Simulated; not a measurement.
# NiO: a form to analyse

A model phase of NiO is tetragonal.

Simulated powder pattern, Cu Kα, λ = 1.54184 Å (kinematic, ideal powder, no thermal factors, no anomalous dispersion; the 18 strongest lines at most, above 1 %, up to 2θ = 90°):

```csv
2θ (°),I/Imax (%)
31.61,5.1
35.86,15
36.46,100
45.31,15
48.54,2.3
59.09,33
64.84,17
66.02,11
76.00,3.6
77.47,6.2
77.84,19
```

Task: What lattice and cell parameters give these lines?

Result: Centring P, a = 2.830 Å, b = 2.830 Å, c = 5.009 Å, α = 90.00°, β = 90.00°, γ = 90.00°. Lines: 31.61° (100), 35.86° (002), 36.46° (101), 45.31° (110), 48.54° (102), 59.09° (112), 64.84° (103), 66.02° (200), 76.00° (004), 77.47° (202), 77.84° (211). The structure behind the pattern has space group P4₂/mmc (No. 131); the lines alone need not fix it.

Relaxed structure: PBE, not spin-polarised, no dispersion term. This is a model phase: the elements were set into a structure type, and it need not exist. By spglib and pymatgen, symprec 0.01 Å.
